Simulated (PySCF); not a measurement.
Gas-phase reaction: SeF4 + 2 NO2 = SeO2 + 4 F + 2 NO

Energies from PySCF, thermal terms from the rigid-rotor harmonic-oscillator model, ideal gas at 1 bar. † marks an energy on the PBE0/def2-TZVP geometry and frequencies; other levels use their own. MP2 freezes the core. 6-31G* has spherical d functions here. Open shells (unrestricted): NO2 (multiplicity 2), F (multiplicity 2), NO (multiplicity 2); the rest are closed-shell singlets. Spin-orbit splitting is ignored; it lowers the true energy and changes the entropy of F, NO. B3LYP is the form with VWN-RPA correlation. Se: all electrons, no relativistic terms. MP2 isn't extrapolated to the basis-set limit.

```csv
level,"ΔH°(298 K), kJ"
B3LYP/6-31G*,1152
B3LYP/def2-TZVP†,1123
BLYP/def2-TZVP†,1203
HF/def2-TZVP†,422
M06-2X/def2-TZVP†,…
MP2/def2-TZVPP†,1153
PBE/def2-TZVP†,1313
PBE0/def2-SVP†,1171
PBE0/def2-TZVP,…
LDA/def2-TZVP†,…
ωB97M-V/def2-TZVP†,…
```

**Question.** Some entries are withheld; supply them.

**Answer.** 
- M06-2X/def2-TZVP†, ΔH°(298 K), kJ: 1118
- PBE0/def2-TZVP, ΔH°(298 K), kJ: 1159
- LDA/def2-TZVP†, ΔH°(298 K), kJ: 1680
- ωB97M-V/def2-TZVP†, ΔH°(298 K), kJ: 1130
